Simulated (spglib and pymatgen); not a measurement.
Space group Pnma (No. 62); a = 5.946 Å, b = 3.161 Å, c = 8.179 Å, α = β = γ = 90.00°

```csv
atom,site,symmetry,x,y,z
Ta,4c,.m.,0.1386,0.2500,0.8688
Co,4c,.m.,0.4913,0.2500,0.1139
B,4c,.m.,0.2330,0.2500,0.5772
B,4c,.m.,0.1636,0.2500,0.1713
```

Task: Compute the powder pattern for Cu Kα radiation (λ = 1.54184 Å).

Result: Simulated powder pattern, Cu Kα, λ = 1.54184 Å (kinematic, ideal powder, no thermal factors, no anomalous dispersion; the 30 strongest lines at most, above 1 %, up to 2θ = 90°):

```
2θ (°)  d (Å)  I/Imax (%)    hkl
------  -----  ----------  -----
18.45   4.810          11  (101)
26.45   3.370          66  (102)
30.32   2.948          25  (011)
32.03   2.794          47  (201)
33.94   2.641          42  (111)
36.25   2.478         7.8  (103)
39.07   2.305         100  (112)
41.71   2.166          45  (210)
43.22   2.093         9.9  (211)
44.30   2.045          35  (004)
45.12   2.009          16  (203)
46.57   1.950          28  (113)
47.18   1.926          23  (301)
54.08   1.696         7.5  (213)
55.90   1.645         6.8  (311)
57.48   1.603          14  (303)
58.40   1.580          17  (020)
59.51   1.553         8.6  (312)
62.47   1.487          26  (214)
65.08   1.433         8.2  (205)
65.21   1.431          12  (122)
68.17   1.376          12  (221)
71.01   1.327          14  (411)
76.13   1.250          14  (024)
76.72   1.242         6.7  (223)
78.01   1.225          13  (116)
78.25   1.222          10  (321)
79.44   1.206         9.4  (413)
84.92   1.142         6.5  (502)
86.47   1.125         9.3  (323)
```

The structure is the DFT-relaxed one (GGA, GGA+U or r2SCAN) of Materials Project entry mp-1189690. (spglib and pymatgen; tolerance 0.01 Å.)
